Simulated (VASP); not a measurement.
# A VASP study of Ni2N (PBEsol + D3(BJ) + U): structure first, properties next, part 7 of 8

Aim: relax Ni2N, then compute properties on the relaxed cell. The cell is invented: other elements were put on sites of a known structure type. It may not be a known or stable phase.

VASP 6.6.1, plane waves and PAW; the level of theory is named at each step.

Still holding for the runs below: The magnetic state follows from one typed start and may not be the lowest. The k-mesh is coarse for a metal.

So far. Step 6 (Total and projected DOS (PBEsol + D3(BJ) + U)): The finer mesh and the other smearing move the Fermi level by +0.01 eV from the 8×8×5 run, a small shift, which tests the Fermi level alone. Of the states within 0.3 eV of the Fermi level, the largest shares in the PAW spheres are Ni d 61 % and N p 18 %. The rest lies in smaller channels or between the spheres. Step 7 (Band structure (r2SCAN + U)): There is no gap at this level.

## (9) Zone-centre phonons (PBEsol + D3(BJ) + U)

Level of this step: PBEsol with D3(BJ), DFT+U (Ni d 4.5 eV), spin-polarised from an antiferromagnetic start; plane waves and PAW (Ni, N); invented cell (VASP).

Zone-centre modes test whether the atoms sit at a minimum within this cell. IBRION = 6 takes the force constants from differences of forces between displaced cells, so the forces must be tight.

INCAR reads:

```
SYSTEM = Ni2N
PREC = Accurate
ENCUT = 520
EDIFF = 1E-08
NELM = 100
ISMEAR = 0
SIGMA = 0.05
LREAL = .FALSE.
ALGO = Normal
GGA = PS
IVDW = 12
ISPIN = 2
MAGMOM = 0.539 -0.539 0
LDAU = .TRUE.
LDAUTYPE = 2
LDAUL = 2 -1
LDAUU = 4.5 0
LDAUJ = 0 0
LDAUPRINT = 1
LASPH = .TRUE.
LMAXMIX = 4
LORBIT = 11
LWAVE = .FALSE.
LCHARG = .FALSE.
IBRION = 6
NFREE = 2
POTIM = 0.015
ISIF = 2
NSW = 1
```

POSCAR reads:

```
Ni2N
1.0
    2.7464493590      0.0000000000      0.0000000000
   -1.3732246795      2.3784949187      0.0000000000
    0.0000000000      0.0000000000      3.9377165014
Ni N
2 1
Direct
    0.6666666700      0.3333333300      0.7423674599
    0.3333333300      0.6666666700      0.2576325401
    0.0000000000      0.0000000000      0.0000000000
```

KPOINTS reads:

```
Automatic mesh
0
Gamma
8 8 5
0 0 0
```

PAW data sets: Ni and N (PBE family, release 64).

Launch:

```
> mpirun -np 1 vasp_std
```

The log of the run:

```text
[... set-up lines as in an earlier step ...]
 entering main loop
       N       E                     dE             d eps       ncg     rms          rms(c)
[... 15 cycles as in an earlier step ...]
DAV:  16    -0.151429686972E+02   -0.61575E-06   -0.70251E-06  3776   0.592E-02    0.358E-03
DAV:  17    -0.151429689458E+02   -0.24864E-06   -0.29526E-06  3816   0.264E-02    0.198E-03
DAV:  18    -0.151429689492E+02   -0.33106E-08   -0.15244E-07  3832   0.658E-03    0.800E-04
DAV:  19    -0.151429689856E+02   -0.36448E-07   -0.45507E-07  2824   0.116E-02    0.231E-04
DAV:  20    -0.151429689924E+02   -0.67707E-08   -0.15101E-08  1680   0.186E-03
   1 F= -.16137129E+02 E0= -.16135755E+02  d E =-.274836E-02  mag=     0.0000
 Found     4 degrees of freedom:
 Finite differences POTIM= 0.01500 DOF=   4
 bond charge predicted
       N       E                     dE             d eps       ncg     rms          rms(c)
DAV:   1    -0.151409740574E+02    0.19949E-02   -0.10471E+00 10368   0.800E+00    0.267E-01
DAV:   2    -0.151420963663E+02   -0.11223E-02   -0.90517E-03 11936   0.130E+00    0.171E-01
DAV:   3    -0.151421753765E+02   -0.79010E-04   -0.90245E-04 14624   0.829E-01    0.132E-01
DAV:   4    -0.151421349518E+02    0.40425E-04   -0.11257E-03 12816   0.990E-01    0.965E-02
DAV:   5    -0.151421167799E+02    0.18172E-04   -0.32542E-04 15440   0.465E-01    0.138E-02
DAV:   6    -0.151421185164E+02   -0.17365E-05   -0.14943E-05 10776   0.585E-02    0.777E-03
DAV:   7    -0.151421189701E+02   -0.45369E-06   -0.13159E-06 13536   0.187E-02    0.537E-03
DAV:   8    -0.151421199758E+02   -0.10057E-05   -0.40625E-06 13928   0.277E-02    0.193E-03
DAV:   9    -0.151421201520E+02   -0.17619E-06   -0.58519E-07 15208   0.922E-03    0.125E-03
DAV:  10    -0.151421202036E+02   -0.51660E-07   -0.15974E-07 10072   0.499E-03    0.755E-04
DAV:  11    -0.151421202345E+02   -0.30856E-07   -0.28481E-07 12424   0.665E-03    0.159E-04
DAV:  12    -0.151421202362E+02   -0.17553E-08   -0.14719E-08  6688   0.154E-03
   2 F= -.16136281E+02 E0= -.16134926E+02  d E =-.270989E-02  mag=    -0.0006
[...]
3 F= -.16136281E+02 E0= -.16134926E+02  d E =-.270987E-02  mag=    -0.0007
[...]
4 F= -.16135586E+02 E0= -.16134293E+02  d E =-.258617E-02  mag=    -0.0449
[...]
5 F= -.16135615E+02 E0= -.16134329E+02  d E =-.257232E-02  mag=     0.0506
[...]
6 F= -.16135741E+02 E0= -.16134379E+02  d E =-.272301E-02  mag=    -0.0000
[...]
7 F= -.16135741E+02 E0= -.16134379E+02  d E =-.272305E-02  mag=    -0.0000
[...]
8 F= -.16136093E+02 E0= -.16134902E+02  d E =-.238277E-02  mag=     0.0783
 Finite differences progress:
  Degree of freedom:   4/  4
  Displacement:        1/  2
  Total:               7/  8
 bond charge predicted
       N       E                     dE             d eps       ncg     rms          rms(c)
DAV:   1    -0.151352642101E+02    0.66684E-02   -0.35001E+00  2560   0.148E+01    0.706E-01
DAV:   2    -0.151479286773E+02   -0.12664E-01   -0.15039E-01  3304   0.859E+00    0.125E+00
DAV:   3    -0.151410893926E+02    0.68393E-02   -0.59870E-02  3264   0.732E+00    0.557E-01
DAV:   4    -0.151414139232E+02   -0.32453E-03   -0.26367E-03  3352   0.704E-01    0.264E-01
DAV:   5    -0.151418069424E+02   -0.39302E-03   -0.12835E-03  4024   0.612E-01    0.121E-01
DAV:   6    -0.151417867186E+02    0.20224E-04   -0.21945E-04  3688   0.342E-01    0.770E-02
DAV:   7    -0.151418799081E+02   -0.93189E-04   -0.21091E-04  4176   0.290E-01    0.460E-02
DAV:   8    -0.151419261493E+02   -0.46241E-04   -0.21302E-04  4128   0.287E-01    0.189E-02
DAV:   9    -0.151419287921E+02   -0.26429E-05   -0.26644E-05  3440   0.909E-02    0.128E-02
DAV:  10    -0.151419320852E+02   -0.32931E-05   -0.14168E-05  4312   0.739E-02    0.455E-03
DAV:  11    -0.151419325221E+02   -0.43689E-06   -0.28890E-06  3848   0.251E-02    0.309E-03
DAV:  12    -0.151419326049E+02   -0.82830E-07   -0.31043E-07  3488   0.980E-03    0.117E-03
DAV:  13    -0.151419326312E+02   -0.26275E-07   -0.11405E-07  2656   0.772E-03    0.562E-04
DAV:  14    -0.151419326333E+02   -0.20596E-08   -0.27310E-08  1864   0.208E-03
   9 F= -.16136093E+02 E0= -.16134902E+02  d E =-.238296E-02  mag=    -0.0783
 Finite differences progress:
  Degree of freedom:   4/  4
  Displacement:        2/  2
  Total:               8/  8
```

Elapsed: 8.1 min, on 1 MPI rank of AMD EPYC 7R43, shared host; peak memory 0.26 GiB.

From OUTCAR (step 9):

```text
   NELECT =      25.0000    total number of electrons

 Edisp (eV)   -0.99416

atom =   1  type =  1  l = 2

 onsite density matrix

spin component  1

  0.9269 -0.0000 -0.0000  0.0456  0.0000
 -0.0000  0.9015  0.0000  0.0000  0.0456
 -0.0000  0.0000  0.9371  0.0000  0.0000
  0.0456  0.0000  0.0000  0.9015 -0.0000
  0.0000  0.0456  0.0000 -0.0000  0.9269

spin component  2

  0.8019  0.0000  0.0000  0.1585 -0.0000
  0.0000  0.7779  0.0000  0.0000  0.1585
  0.0000  0.0000  0.9402 -0.0000  0.0000
  0.1585  0.0000 -0.0000  0.7779  0.0000
 -0.0000  0.1585  0.0000  0.0000  0.8019

 occupancies and eigenvectors

  o =  0.6310  v =  0.0000  0.0000  0.0000  0.0000  0.0000 -0.6797  0.0164  0.0000  0.7331 -0.0152      0.0000  0.0000  0.0000  0.0000  0.0000  0.0000  0.0000  0.0000  0.0000  0.0000
  o =  0.6310  v =  0.0000  0.0000  0.0000  0.0000  0.0000  0.0152  0.7331  0.0000 -0.0164 -0.6797      0.0000  0.0000  0.0000  0.0000  0.0000  0.0000  0.0000  0.0000  0.0000  0.0000
  o =  0.8669  v = -0.6044 -0.0263 -0.0000  0.7960  0.0199  0.0000  0.0000  0.0000  0.0000  0.0000      0.0000  0.0000  0.0000  0.0000  0.0000  0.0000  0.0000  0.0000  0.0000  0.0000
  o =  0.8669  v = -0.0199  0.7960  0.0000  0.0263 -0.6044  0.0000  0.0000  0.0000  0.0000  0.0000      0.0000  0.0000  0.0000  0.0000  0.0000  0.0000  0.0000  0.0000  0.0000  0.0000
  o =  0.9371  v = -0.0000  0.0000 -1.0000 -0.0000  0.0000  0.0000  0.0000  0.0000  0.0000  0.0000      0.0000  0.0000  0.0000  0.0000  0.0000  0.0000  0.0000  0.0000  0.0000  0.0000
  o =  0.9402  v =  0.0000  0.0000  0.0000  0.0000  0.0000 -0.0000  0.0000 -1.0000  0.0000  0.0000      0.0000  0.0000  0.0000  0.0000  0.0000  0.0000  0.0000  0.0000  0.0000  0.0000
  o =  0.9488  v =  0.0000  0.0000  0.0000  0.0000  0.0000  0.7333  0.0027  0.0000  0.6799  0.0029      0.0000  0.0000  0.0000  0.0000  0.0000  0.0000  0.0000  0.0000  0.0000  0.0000
  o =  0.9488  v =  0.0000  0.0000  0.0000  0.0000  0.0000 -0.0029  0.6799  0.0000 -0.0027  0.7333      0.0000  0.0000  0.0000  0.0000  0.0000  0.0000  0.0000  0.0000  0.0000  0.0000
  o =  0.9615  v =  0.7964 -0.0035 -0.0000  0.6047 -0.0046  0.0000  0.0000  0.0000  0.0000  0.0000      0.0000  0.0000  0.0000  0.0000  0.0000  0.0000  0.0000  0.0000  0.0000  0.0000
  o =  0.9615  v = -0.0046 -0.6047 -0.0000 -0.0035 -0.7964  0.0000  0.0000  0.0000  0.0000  0.0000      0.0000  0.0000  0.0000  0.0000  0.0000  0.0000  0.0000  0.0000  0.0000  0.0000

atom =   2  type =  1  l = 2

 onsite density matrix

spin component  1

  0.7958 -0.0000 -0.0000  0.1674  0.0000
 -0.0000  0.7651  0.0000 -0.0000  0.1674
 -0.0000  0.0000  0.9381  0.0000  0.0000
  0.1674 -0.0000  0.0000  0.7651 -0.0000
  0.0000  0.1674  0.0000 -0.0000  0.7958

spin component  2

  0.9323  0.0000  0.0000  0.0408 -0.0000
  0.0000  0.9066  0.0000 -0.0000  0.0408
  0.0000  0.0000  0.9451 -0.0000  0.0000
  0.0408 -0.0000 -0.0000  0.9066  0.0000
 -0.0000  0.0408  0.0000  0.0000  0.9323

 occupancies and eigenvectors

  o =  0.6123  v =  0.6739  0.0162  0.0000 -0.7385 -0.0147  0.0000  0.0000  0.0000  0.0000  0.0000      0.0000  0.0000  0.0000  0.0000  0.0000  0.0000  0.0000  0.0000  0.0000  0.0000
  o =  0.6123  v = -0.0147  0.7385  0.0000  0.0162 -0.6739  0.0000  0.0000  0.0000  0.0000  0.0000      0.0000  0.0000  0.0000  0.0000  0.0000  0.0000  0.0000  0.0000  0.0000  0.0000
  o =  0.8767  v =  0.0000  0.0000  0.0000  0.0000  0.0000  0.5913 -0.0256 -0.0000 -0.8058  0.0188      0.0000  0.0000  0.0000  0.0000  0.0000  0.0000  0.0000  0.0000  0.0000  0.0000
  o =  0.8767  v =  0.0000  0.0000  0.0000  0.0000  0.0000  0.0188  0.8058  0.0000 -0.0256 -0.5913      0.0000  0.0000  0.0000  0.0000  0.0000  0.0000  0.0000  0.0000  0.0000  0.0000
  o =  0.9381  v =  0.0000  0.0000 -1.0000 -0.0000  0.0000  0.0000  0.0000  0.0000  0.0000  0.0000      0.0000  0.0000  0.0000  0.0000  0.0000  0.0000  0.0000  0.0000  0.0000  0.0000
[...]
FREE ENERGIE OF THE ION-ELECTRON SYSTEM (eV)
  ---------------------------------------------------
  free  energy   TOTEN  =       -16.1360933021 eV

  energy  without entropy=      -16.1337103430  energy(sigma->0) =      -16.13490182

 Eigenvectors and eigenvalues of the dynamical matrix
 ----------------------------------------------------

   1 f  =   15.533139 THz    97.597593 2PiTHz  518.129759 cm-1    64.239874 meV
             X         Y         Z           dx          dy          dz
      1.373225  0.792832  2.923233    -0.000000   -0.230899    0.000000
     -0.000000  1.585663  1.014484    -0.000000   -0.230899    0.000000
      0.000000  0.000000  0.000000     0.000000    0.945183    0.000000

   2 f  =   15.533139 THz    97.597593 2PiTHz  518.129758 cm-1    64.239874 meV
             X         Y         Z           dx          dy          dz
      1.373225  0.792832  2.923233     0.230899   -0.000000    0.000000
     -0.000000  1.585663  1.014484     0.230899   -0.000000   -0.000000
      0.000000  0.000000  0.000000    -0.945183    0.000000    0.000000

   3 f  =   13.710476 THz    86.145459 2PiTHz  457.332239 cm-1    56.701945 meV
             X         Y         Z           dx          dy          dz
      1.373225  0.792832  2.923233     0.000000    0.000000   -0.223500
     -0.000000  1.585663  1.014484     0.000000    0.000000   -0.223500
      0.000000  0.000000  0.000000    -0.000000   -0.000000    0.948734

   4 f  =    9.784611 THz    61.478526 2PiTHz  326.379501 cm-1    40.465883 meV
             X         Y         Z           dx          dy          dz
      1.373225  0.792832  2.923233     0.000000   -0.000000   -0.707107
     -0.000000  1.585663  1.014484    -0.000000   -0.000000    0.707107
      0.000000  0.000000  0.000000    -0.000000    0.000000    0.000000

   5 f  =    6.117979 THz    38.440393 2PiTHz  204.073799 cm-1    25.301915 meV
             X         Y         Z           dx          dy          dz
      1.373225  0.792832  2.923233    -0.000000   -0.707107    0.000000
     -0.000000  1.585663  1.014484     0.000000    0.707107   -0.000000
      0.000000  0.000000  0.000000     0.000000    0.000000   -0.000000

   6 f  =    6.117979 THz    38.440393 2PiTHz  204.073799 cm-1    25.301915 meV
             X         Y         Z           dx          dy          dz
      1.373225  0.792832  2.923233     0.707107   -0.000000    0.000000
     -0.000000  1.585663  1.014484    -0.707107    0.000000   -0.000000
      0.000000  0.000000  0.000000     0.000000    0.000000    0.000000

   7 f/i=    0.001539 THz     0.009671 2PiTHz    0.051340 cm-1     0.006365 meV
             X         Y         Z           dx          dy          dz
      1.373225  0.792832  2.923233    -0.615797   -0.259768   -0.000000
     -0.000000  1.585663  1.014484    -0.615797   -0.259768   -0.000000
      0.000000  0.000000  0.000000    -0.300867   -0.126918   -0.000000

   8 f/i=    0.001539 THz     0.009671 2PiTHz    0.051340 cm-1     0.006365 meV
             X         Y         Z           dx          dy          dz
      1.373225  0.792832  2.923233     0.259768   -0.615797   -0.000000
     -0.000000  1.585663  1.014484     0.259768   -0.615797   -0.000000
      0.000000  0.000000  0.000000     0.126918   -0.300867   -0.000000

   9 f/i=    0.150161 THz     0.943487 2PiTHz    5.008819 cm-1     0.621014 meV
             X         Y         Z           dx          dy          dz
      1.373225  0.792832  2.923233    -0.000000    0.000000   -0.670856
     -0.000000  1.585663  1.014484    -0.000000    0.000000   -0.670856
      0.000000  0.000000  0.000000    -0.000000    0.000000   -0.316076

 ELASTIC MODULI CONTR FROM IONIC RELAXATION (kBar)
 Direction    XX          YY          ZZ          XY          YZ          ZX
 --------------------------------------------------------------------------------
 XX        -316.4296   -269.4608   -359.9962      0.0000     42.6032     -0.0000
 YY        -269.4608   -316.4296   -359.9962      0.0000    -42.6032     -0.0000
 ZZ        -359.9962   -359.9962   -442.3943      0.0000      0.0000     -0.0000
 XY           0.0000      0.0000      0.0000    -23.4844     -0.0000     42.6039
 YZ          42.6032    -42.6032      0.0000     -0.0000    -77.2869      0.0000
 ZX          -0.0000     -0.0000     -0.0000     42.6039      0.0000    -77.2894
 --------------------------------------------------------------------------------

 magnetization (x)
# of ion       s       p       d       tot
------------------------------------------
    1        0.001   0.008   0.529   0.538
    2       -0.001  -0.008  -0.529  -0.538
    3        0.000   0.000   0.000   0.000
--------------------------------------------------
tot          0.000   0.000   0.000   0.000

[... 8 parts as in an earlier step ...]

[... 14 further parts left out ...]
[key lines of the parts left out:]
E-fermi :   9.9347
```

CONTCAR:

```
Ni2N
   1.00000000000000
     2.7464493590000001    0.0000000000000000    0.0000000000000000
    -1.3732246795000000    2.3784949187000000    0.0000000000000000
     0.0000000000000000    0.0000000000000000    3.9377165014000002
  Ni              N
     2     1
Direct
     0.6666666699999979    0.3333333300000021    0.7423674599000023
     0.3333333300000021    0.6666666699999979    0.2576325400999977
     0.0000000000000000    0.0000000000000000   -0.0038093143563451
```

The last energy, forces, stress and levels in OUTCAR belong to the last displaced cell, not to the cell of POSCAR.

Numbers from this step:

```
pressure of the cell      : 0.03610 GPa
largest force of the cell : 1.60e-6 eV/Å
```

Modes at Γ, with each element's share of the kinetic energy (negative means imaginary):

```tsv
mode	frequency (cm⁻¹)	symmetry	Ni %	N %
1	-5.0	acoustic	90	10
2	-0.1	acoustic	89	11
3	-0.1	acoustic	89	11
4	204.1	Eg	100	0
5	204.1	Eg	100	0
6	326.4	A1g	100	0
7	457.3	A2u	10	90
8	518.1	Eu	11	89
9	518.1	Eu	11	89
```

Displacements in mode 5 (204.1 cm⁻¹), the largest set to 1:
```
Ni1  0.00 -1.00  0.00
Ni2  0.00  1.00  0.00
N3   0.00  0.00  0.00
```

Displacements in mode 7 (457.3 cm⁻¹), the largest set to 1:
```
Ni1  0.00  0.00 -0.12
Ni2  0.00  0.00 -0.12
N3   0.00  0.00  1.00
```

The three acoustic modes lie within 5.0 cm⁻¹ of zero, and all others are real. By the characters of their eigenvectors the optical modes sort into (cm⁻¹) Raman active: Eg 204, A1g 326; infrared active: A2u 457, Eu 518. With a centre of inversion no mode is active in both.

(Part 7 of 8 ends here.)

[Lines on the potential files, build, host, timing and source positions are cut from VASP's logs without a mark.]

[Logs are printed without paths, hosts, clocks, repeated set-up lines and the standing remarks that a program may print on its own settings, such as how far it seeks lower states.]

[Hosts, paths, dates, database ids (printed as entryN), source tags and the programs' standing remarks are cut or masked in the printed files.]

[A measured line is paired with the nearest computed mode of its activity, which favours agreement.]

[In band tables of VASP the shares of atoms and orbitals are scaled to a sum of 1 inside the atoms' spheres.]
